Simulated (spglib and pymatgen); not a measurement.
## Ba₂YGaTe₅ in Cmc2₁

Space group Cmc2₁ (No. 36); a = 4.4998 Å, b = 20.4623 Å, c = 14.3102 Å, α = β = γ = 90.00°

| atom | site | symmetry | x | y | z |
|---|---|---|---|---|---|
| Ba | 4a | m.. | 0.0000 | 0.1274 | 0.8207 |
| Ba | 4a | m.. | 0.0000 | 0.1212 | 0.1822 |
| Y | 4a | m.. | 0.0000 | 0.2047 | 0.5210 |
| Ga | 4a | m.. | 0.0000 | 0.5605 | 0.4236 |
| Te | 4a | m.. | 0.0000 | 0.6492 | 0.0027 |
| Te | 4a | m.. | 0.0000 | 0.2958 | 0.1646 |
| Te | 4a | m.. | 0.0000 | 0.6864 | 0.3682 |
| Te | 4a | m.. | 0.0000 | 0.4990 | 0.2662 |
| Te | 4a | m.. | 0.0000 | 0.0466 | 0.5302 |

Do the factor-group analysis of the Γ-point phonons.

Point group mm2, 18 atoms in the primitive cell, 54 modes. Γ = 18A1 + 9A2 + 9B1 + 18B2. Acoustic: A1 + B1 + B2. IR active: 17A1 + 8B1 + 17B2. Raman active: 17A1 + 9A2 + 8B1 + 17B2. Silent: none. (Labels as in phonopy's character tables, standard setting.)

State what symmetry allows for the dielectric, piezoelectric and elastic tensors.


```
Item                                                                                   Result
------------------------  -------------------------------------------------------------------
Point group                                                                               mm2
Centre of inversion                                                                        no
Chiral (Sohncke) group                                                                     no
Spontaneous polarisation                                                allowed, components z
Dielectric tensor                                       3 independent; non-zero ε11, ε22, ε33
Piezoelectric tensor                          5 independent; non-zero d15, d24, d31, d32, d33
Elastic tensor            9 independent; non-zero C11, C12, C13, C22, C23, C33, C44, C55, C66
```

(Cartesian frame: a along x, b in the xy plane; Voigt indices.)

Coordinates from mp-1189739 of the Materials Project (computed, not measured). Worked out with spglib and pymatgen to 0.01 Å.
